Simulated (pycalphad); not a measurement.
All values are pycalphad results on the COST 507 light-alloy database (1999) (1 atm), not direct measurements. These are 1990s assessments: newer ones move some temperatures and phases. Kinetics are ignored, which matters at the lower temperatures.

Molar enthalpy of Zr-64.62Sn (wt.%) in equilibrium (SER reference):

| T (K) | H (kJ/mol) | phases |
|---|---|---|
| 2000 | 48.98 | LIQUID |
| 1975 | 48.13 | LIQUID |
| 1950 | 47.29 | LIQUID |
| 1925 | 45.14 | LIQUID + SN3ZR5 |
| 1850 | 29.76 | LIQUID + SN3ZR5 |
| 1775 | 17.39 | LIQUID + SN3ZR5 |
| 1700 | 7.17 | LIQUID + SN3ZR5 |
| 1625 | -1.31 | LIQUID + SN3ZR5 |
| 1550 | -8.28 | LIQUID + SN3ZR5 |
| 1475 | -13.92 | SN3ZR5 + LIQUID |
| 1425 | -47.59 | SN2ZR + SN3ZR5 |
| 1400 | -48.39 | SN2ZR + SN3ZR5 |
| 1325 | -50.78 | SN2ZR + SN3ZR5 |
| 1250 | -53.15 | SN2ZR + SN3ZR5 |
| 1175 | -55.51 | SN2ZR + SN3ZR5 |
| 1100 | -57.85 | SN2ZR + SN3ZR5 |
| 1025 | -60.16 | SN2ZR + SN3ZR5 |
| 950 | -62.46 | SN2ZR + SN3ZR5 |
| 875 | -64.74 | SN2ZR + SN3ZR5 |
| 800 | -66.99 | SN2ZR + SN3ZR5 |
| 725 | -69.22 | SN2ZR + SN3ZR5 |
| 650 | -71.42 | SN2ZR + SN3ZR5 |
| 575 | -73.59 | SN2ZR + SN3ZR5 |
| 500 | -75.72 | SN2ZR + SN3ZR5 |

Cooling from 1950 K to 1425 K, across the freezing range, releases 94.9 kJ/mol, or 884 J/g. The slope is 34 J/(mol K) in the liquid and 32 J/(mol K) just below the solidus, where it includes any heat of precipitation. Liquidus 1931 K, solidus 1433 K. Changes were sought between steps of 25 K, so a narrower field can be missed.

Database names, with the compositions (at.%) that they take in these runs: SN3ZR5: Zr 62 Sn 38; SN2ZR: Sn 67 Zr 33.
